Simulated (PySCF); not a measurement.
Gas-phase reaction: SiH4 + 2 SiH + 3 F → 3 SiH2F

Computed with PySCF and rigid-rotor harmonic-oscillator thermochemistry at 1 bar. † marks an energy on the PBE0/def2-TZVP geometry and frequencies. Open shells (unrestricted): SiH (multiplicity 2), F (multiplicity 2), SiH2F (multiplicity 2); the rest are closed-shell singlets. Spin-orbit splitting is ignored; it lowers the true energy and changes the entropy of SiH, F. B3LYP is the form with VWN-RPA correlation. SiH2F: computed as isolated molecules; such fragments, hydroxides, amides, oligomers or adducts are transient or little studied in the gas.

B3LYP/def2-TZVP† gives ΔH°(298 K) = -1522 kJ.

Question: What do BLYP/def2-TZVP†, ωB97M-V/def2-TZVP†, r2SCAN/def2-TZVP† give?

Answer: BLYP/def2-TZVP†: -1541 kJ; ωB97M-V/def2-TZVP†: -1528 kJ; r2SCAN/def2-TZVP†: -1597 kJ. For scale, ΔH°(298 K) is -1522 kJ at this level, -1528 kJ at ωB97M-V/def2-TZVP†, and runs from -1830 to -1103 kJ over the 20 levels computed.
